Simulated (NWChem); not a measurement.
Species: C$_{3}$H$_{4}$F$_{2}$Si; SMILES FC=C=C[SiH2]F

```xyz
10

F     -0.4256    -3.1735     0.0877
C      0.4361    -2.2061     0.4049
C      0.4670    -1.0436    -0.2015
C      0.4952     0.1484    -0.7471
Si    -0.5554     1.5360    -0.0692
F      0.4140     2.7427     0.4336
H      1.1235    -2.4747     1.2132
H      1.1339     0.3189    -1.6271
H     -1.4272     2.0990    -1.1374
H     -1.3395     1.0376     1.0903
```
Atoms are numbered in this order, from 1.

Program: NWChem. Structure relaxed at the PBE0/def2-SVP level.

Problem. Taking TPSS/def2-TZVPP as the yardstick, which of these has the fewest basis functions while keeping “highest occupied level (eV)” within 0.05 eV of it: TPSS/def2-SVP; TPSS/def2-SVPD; TPSS/def2-TZVP?

Solution. TPSS/def2-TZVP.
```json
[
 {"level": "TPSS/def2-SVP", "basis functions": "108", "highest occupied level (eV)": "-6.14", "relative time (rough)": "1"},
 {"level": "TPSS/def2-SVPD", "basis functions": "162", "highest occupied level (eV)": "-6.35", "relative time (rough)": "4"},
 {"level": "TPSS/def2-TZVP", "basis functions": "216", "highest occupied level (eV)": "-6.27", "relative time (rough)": "5"},
 {"level": "TPSS/def2-TZVPP", "basis functions": "253", "highest occupied level (eV)": "-6.27", "relative time (rough)": "8"}
]
```

The yardstick is one finite set, not the basis-set limit.
